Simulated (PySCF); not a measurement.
Gas-phase reaction: 2 SnF3 + ClF + HF → 2 SnF4 + HCl

Energies from PySCF, thermal terms from the rigid-rotor harmonic-oscillator model, ideal gas at 1 bar. † marks an energy on the PBE0/def2-TZVP geometry and frequencies. MP2 and CCSD(T) freeze the core. Open shells (unrestricted): SnF3 (multiplicity 2); the rest are closed-shell singlets. Sn: scalar-relativistic def2 core potential, no spin-orbit coupling. SnF3: computed as isolated molecules; such fragments, hydroxides, amides, oligomers or adducts are transient or little studied in the gas. MP2 isn't extrapolated to the basis-set limit; its ΔH°(298 K) is -552.8 kJ in def2-SVP and -538.0 kJ in def2-TZVPP. CCSD(T) isn't extrapolated to the basis-set limit; its ΔH°(298 K) is -525.1 kJ in def2-SVP and -521.5 kJ in def2-TZVPP. The harmonic model lacks anharmonicity and excited electronic states, which grow with temperature; levels with a mode under 35 cm⁻¹ are left out.

ΔH° and ΔS° at 298 K: CCSD(T)/def2-TZVPP† -521 kJ, -188 J/K; HF/def2-TZVP† -490 kJ, -188 J/K; MP2/def2-SVP† -553 kJ, -188 J/K.

Task: With the heat capacities included, give log10 K (1 bar) at 500, 800, 1600, 1800, 2500 K from CCSD(T)/def2-TZVPP†, HF/def2-TZVP†, MP2/def2-SVP†.

Result: 
```json
[
 {"T (K)": "500", "CCSD(T)/def2-TZVPP†": "44.7", "HF/def2-TZVP†": "41.4", "MP2/def2-SVP†": "48.0"},
 {"T (K)": "800", "CCSD(T)/def2-TZVPP†": "24.4", "HF/def2-TZVP†": "22.3", "MP2/def2-SVP†": "26.4"},
 {"T (K)": "1600", "CCSD(T)/def2-TZVPP†": "7.6", "HF/def2-TZVP†": "6.6", "MP2/def2-SVP†": "8.7"},
 {"T (K)": "1800", "CCSD(T)/def2-TZVPP†": "5.8", "HF/def2-TZVP†": "4.9", "MP2/def2-SVP†": "6.7"},
 {"T (K)": "2500", "CCSD(T)/def2-TZVPP†": "1.7", "HF/def2-TZVP†": "1.1", "MP2/def2-SVP†": "2.4"}
]
```
